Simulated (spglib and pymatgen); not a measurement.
# V4P3: one structure

Space group Cmcm (No. 63); a = 3.2475 Å, b = 13.2385 Å, c = 17.0626 Å, α = β = γ = 90.00°

| atom | site | symmetry | x | y | z |
|---|---|---|---|---|---|
| V | 8f | m.. | 0.0000 | 0.7352 | 0.1597 |
| V | 8f | m.. | 0.0000 | 0.5323 | 0.1185 |
| V | 8f | m.. | 0.0000 | 0.3308 | 0.0265 |
| V | 4a | 2/m.. | 0.0000 | 0.0000 | 0.0000 |
| V | 4c | m2m | 0.0000 | 0.0616 | 0.7500 |
| P | 8f | m.. | 0.0000 | 0.0989 | 0.6167 |
| P | 8f | m.. | 0.0000 | 0.1567 | 0.0767 |
| P | 4c | m2m | 0.0000 | 0.3015 | 0.2500 |
| P | 4c | m2m | 0.0000 | 0.5789 | 0.2500 |

Primitive lattice vectors (Å):
```
 1.6237  -6.6193   0.0000
 1.6237   6.6193   0.0000
 0.0000   0.0000  17.0626
```

### Question
Compute the reciprocal basis b1, b2, b3 (a_i·b_j = 2π δ_ij).

### Answer
rows in 1/Å:
```
 1.9348  -0.4746   0.0000
 1.9348   0.4746   0.0000
 0.0000   0.0000   0.3682
```

Zone volume 0.6763 Å⁻³.

### Question
Reduce the Γ-centred 8×8×2 Monkhorst–Pack mesh by symmetry and time reversal: how many points are left?

### Answer
42 of 128.

Structure: Materials Project mp-1192783, relaxed with DFT. By spglib and pymatgen, symprec 0.01 Å.
